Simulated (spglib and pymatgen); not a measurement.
Total pair distribution g(r) of the ideal crystal, all pairs weighted alike, broadened by a Gaussian of σ = 0.08 Å:

(r (Å), g(r)): (1.4, 0.00); (1.5, 0.07); (1.6, 0.71); (1.7, 2.16); (1.8, 2.04); (1.9, 0.85); (2.0, 0.42); (2.1, 0.51); (2.2, 0.54); (2.3, 0.47); (2.4, 0.41); (2.5, 0.67); (2.6, 1.41); (2.7, 2.09); (2.8, 1.78); (2.9, 1.04); (3.0, 1.02); (3.1, 1.23); (3.2, 0.93); (3.3, 0.59); (3.4, 0.74); (3.5, 0.98); (3.6, 1.01); (3.7, 0.85); (3.8, 0.76); (3.9, 0.85); (4.0, 1.10); (4.1, 1.15); (4.2, 1.22); (4.3, 1.14); (4.4, 0.89); (4.5, 1.05); (4.6, 1.24); (4.7, 1.06); (4.8, 0.99); (4.9, 0.97); (5.0, 1.01); (5.1, 1.08); (5.2, 1.10); (5.3, 1.06); (5.4, 1.00); (5.5, 0.87); (5.6, 0.78); (5.7, 0.80); (5.8, 0.81); (5.9, 0.88); (6.0, 1.01)

Problem. Pick the candidate that matches the pair distribution.
(A) Sr2CoMoO6, I4/mmm (No. 139), a = b = 5.4803 Å, c = 8.3303 Å, α = β = γ = 90.00°
(B) SrMo2Se2O11, P-1 (No. 2), a = 8.1017 Å, b = 8.2774 Å, c = 8.9650 Å, α = 83.05°, β = 65.59°, γ = 67.29°
(C) Sr3FeMoO7, I4mm (No. 107), a = b = 4.0366 Å, c = 20.7071 Å, α = β = γ = 90.00°

Solution. B, SrMo2Se2O11, P-1 (No. 2), a = 8.1017 Å, b = 8.2774 Å, c = 8.9650 Å, α = 83.05°, β = 65.59°, γ = 67.29°

Other candidates: Sr3FeMoO7, DFT-relaxed, Materials Project mp-1218421; Sr2CoMoO6, DFT-relaxed, Materials Project mp-560723.

Structure: Materials Project mp-1200408, relaxed with DFT. Analysis: spglib and pymatgen, 0.01 Å.
